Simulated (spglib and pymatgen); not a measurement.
**Nb3AlC2: a form to analyse**

```
Nb3AlC2
1.0
    3.13331     0.00000     0.00000
   -1.56665     2.71353     0.00000
    0.00000     0.00000    19.20159
Al Nb C
2 6 4
Cartesian
  0.00000   0.00000  14.40119
  0.00000   0.00000   4.80040
  1.56665   0.90451   7.03085
  0.00000   1.80902  12.17074
  0.00000   1.80902  16.63165
  1.56665   0.90451   2.56994
  0.00000   0.00000   9.60079
  0.00000   0.00000   0.00000
  0.00000   1.80902   8.26705
  1.56665   0.90451  10.93454
  1.56665   0.90451  17.86785
  0.00000   1.80902   1.33374
```

**Question.** Compute the reciprocal basis b1, b2, b3 (a_i·b_j = 2π δ_ij).

**Answer.** rows in 1/Å:
```
2.0053  1.1578  0.0000
0.0000  2.3155  0.0000
0.0000  0.0000  0.3272
```

Zone volume 1.519 Å⁻³.

**Question.** Reduce the Γ-centred 12×12×2 Monkhorst–Pack mesh by symmetry and time reversal: how many points are left?

**Answer.** 38 of 288.

**Question.** Give a standard band path and its points in this reciprocal basis.

**Answer.** One answer among several that fit: the path of Hinuma et al. (seekpath, lattice type hP2): Γ–M, M–K, K–Γ, Γ–A, A–L, L–H, H–A, L–M, H–K.

```json
[
 {"point": "Γ", "k1": "0.0000", "k2": "0.0000", "k3": "0.0000"},
 {"point": "M", "k1": "0.5000", "k2": "0.0000", "k3": "0.0000"},
 {"point": "K", "k1": "0.3333", "k2": "0.3333", "k3": "0.0000"},
 {"point": "A", "k1": "0.0000", "k2": "0.0000", "k3": "0.5000"},
 {"point": "L", "k1": "0.5000", "k2": "0.0000", "k3": "0.5000"},
 {"point": "H", "k1": "0.3333", "k2": "0.3333", "k3": "0.5000"}
]
```

Coordinates from mp-996161 of the Materials Project (computed, not measured). Worked out with spglib and pymatgen to 0.01 Å.
